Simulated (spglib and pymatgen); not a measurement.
## HoZrCo4 in F-43m

Space group F-43m (No. 216); a = b = c = 7.018 Å, α = β = γ = 90.00°

```
atom  site  symmetry       x       y       z
----  ----  --------  ------  ------  ------
Ho      4a      -43m  0.0000  0.0000  0.0000
Zr      4c      -43m  0.2500  0.2500  0.2500
Co     16e       .3m  0.6249  0.6249  0.6249
```

Question: Describe the stacking of atomic layers parallel to (111) and the surface mesh of an ideal cut.

Answer: Surface mesh 4.962 Å × 4.962 Å, angle 120.0°, area 21.33 Å². The stacking repeats (up to a lateral shift) every 4.052 Å. Layers (atoms within 0.1 Å grouped), per mesh:

| layer | height (Å) | atoms | gap to next (Å) |
|---|---|---|---|
| 1 | 0.00 | Co3 | 1.52 |
| 2 | 1.52 | Zr | 0.51 |
| 3 | 2.02 | Co | 0.51 |
| 4 | 2.53 | Ho | 1.52 |

The structure is the DFT-relaxed one (GGA, GGA+U or r2SCAN) of Materials Project entry mp-1223821. Worked out with spglib and pymatgen to 0.01 Å.
